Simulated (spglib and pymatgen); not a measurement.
V₃Se₄: a form to analyse

An unreduced description of a crystal follows.

```
V3Se4
1.0
   -8.68059    -3.39346     7.69081
   -4.13036     2.58808    -3.77646
  -10.69879     0.70165    -2.65789
Se V
4 3
Cartesian
-17.55700  -0.31662   0.78019
-16.68785   1.33794  -2.31609
-13.51727   1.28085  -2.83119
-21.32871  -0.45805   1.76333
-14.97138  -1.02665   1.53400
-13.03738   0.01535  -0.68541
-11.10338   1.05735  -2.90483
```

### Question
Find the space group, the conventional cell and the occupied Wyckoff positions.

### Answer
Monoclinic, point group 2/m, Pearson symbol mS14; the primitive cell holds 7 atoms. Sites, in one of the equivalent choices of origin:

Space group C2/m (No. 12); a = 13.4198 Å, b = 3.4242 Å, c = 6.1660 Å, α = γ = 90.00°, β = 115.83°

| atom | site | symmetry | x | y | z |
|---|---|---|---|---|---|
| V | 4i | m | 0.2552 | 0.0000 | 0.3232 |
| V | 2a | 2/m | 0.0000 | 0.0000 | 0.0000 |
| Se | 4i | m | 0.3582 | 0.0000 | 0.0168 |
| Se | 4i | m | 0.1092 | 0.0000 | 0.4550 |

Coordinates from mp-22700 of the Materials Project (computed, not measured). Worked out with spglib and pymatgen to 0.01 Å.
